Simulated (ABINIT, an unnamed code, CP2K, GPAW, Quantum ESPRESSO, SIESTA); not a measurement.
One structure in several programs: Be₅Pt (P1, 6 atoms in the cell)

Self-consistent single point.

```
CELL_PARAMETERS angstrom
      0.00000     2.98130     2.98130
      2.98130     0.00000     2.98130
      2.98130     2.98130     0.00000
ATOMIC_POSITIONS crystal
  Be 0.25693 0.26616 0.24625
  Be 0.63690 0.61105 0.12134
  Be 0.60390 0.12570 0.62981
  Be 0.61243 0.62373 0.64228
  Be 0.12997 0.63446 0.61194
  Pt 0.00987 0.98889 0.99839
```

Shared settings, as the unnamed code writes them: kpoints.mp_grid.grid = 5 5 5; scf.occupations.method = fermi_dirac; scf.occupations.width = 0.136 eV. Potentials and cutoffs stand in the table.

```csv
code,model,pressure (GPa),largest force (eV/Å),cutoff
GPAW,"LDA (Perdew-Wang 92), GPAW PAW datasets LDA (gpaw-data 1.0.1)",-4.59,0.833,800 eV
unnamed code,"LDA (PW92), default PAW files made with PBE",-6.05,0.822,420 eV
Quantum ESPRESSO,"LDA (PZ), PSlibrary PAW (LDA) pseudopotentials",-6.33,0.828,45 Ry
SIESTA,"LDA PW92, numerical atomic orbitals DZP, PseudoDojo LDA standard norm-conserving potentials (rewritten from UPF to PSML)",-8.77,0.952,grid 350 Ry
ABINIT,"LDA (PW92), norm-conserving pseudopotentials (PseudoDojo nc-sr-04 LDA standard)",-5.97,0.824,44 Ha
CP2K,"LDA (Pade form), GPW, DZVP-MOLOPT-SR-GTH basis, GTH-PADE potentials (GTH_POTENTIALS)",-12.31,0.863,grid 600 Ry
```

Size of the force on each atom (eV/Å): Sizes of forces hide their directions.

```csv
code,Be1,Be2,Be3,Be4,Be5,Pt6
GPAW,0.320,0.507,0.620,0.833,0.340,0.622
unnamed code,0.313,0.500,0.613,0.822,0.340,0.611
Quantum ESPRESSO,0.314,0.503,0.616,0.828,0.340,0.616
SIESTA,0.445,0.611,0.721,0.952,0.362,0.649
ABINIT,0.315,0.502,0.615,0.824,0.342,0.612
CP2K,0.344,0.529,0.634,0.863,0.366,0.628
```

On the unnamed code's run: spin-orbit coupling is off. Spin polarisation is off.

The spread over the programs that give each value: pressure within 7.72 GPa; largest force within 0.130 eV/Å.

SIESTA and CP2K use small atom-centred bases, whose incompleteness enters pressures, forces and empty levels differently from a plane-wave cutoff. The unnamed code's pressure is given at a fixed set of plane waves, as the other plane-wave codes print theirs; with its correction for the finite basis it is -6.01 GPa. The same LDA comes in different parametrisations, which differ slightly. In the pressure, GPAW (by 1.42), SIESTA (by 2.77) and CP2K (by 6.31) lie more than 1 GPa from the median of the plane-wave programs. In the force vectors, SIESTA (by 0.134) lies more than 0.08 eV/Å from the median of the plane-wave programs.

The starting cell comes from a database of computed structures (which also holds hypothetical and non-ambient phases and stackings), without a prior relaxation at this level. Its atoms were displaced at random from the sites of space group no. 216.

Keys are those of the unnamed code.
